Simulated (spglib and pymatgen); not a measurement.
Space group Imma (No. 74); a = 4.821 Å, b = 5.065 Å, c = 7.329 Å, α = 90.00°, β = 90.00°, γ = 90.00°

```
atom  site  symmetry       x       y       z
----  ----  --------  ------  ------  ------
Ho      4e       mm2  0.0000  0.2500  0.1208
Co      4d     .2/m.  0.2500  0.2500  0.7500
Ni      4b     2/m..  0.0000  0.0000  0.5000
```

**Question.** Do the factor-group analysis of the Γ-point phonons.

**Answer.** Point group mmm, 6 atoms in the primitive cell, 18 modes. Γ = Ag + B2g + B3g + 2Au + 5B1u + 4B2u + 4B3u. Acoustic: B1u + B2u + B3u. IR active: 4B1u + 3B2u + 3B3u. Raman active: Ag + B2g + B3g. Silent: 2Au. (Labels as in phonopy's character tables, standard setting.)

Structure: Materials Project mp-1223910, relaxed with DFT. Analysis: spglib and pymatgen, 0.01 Å.
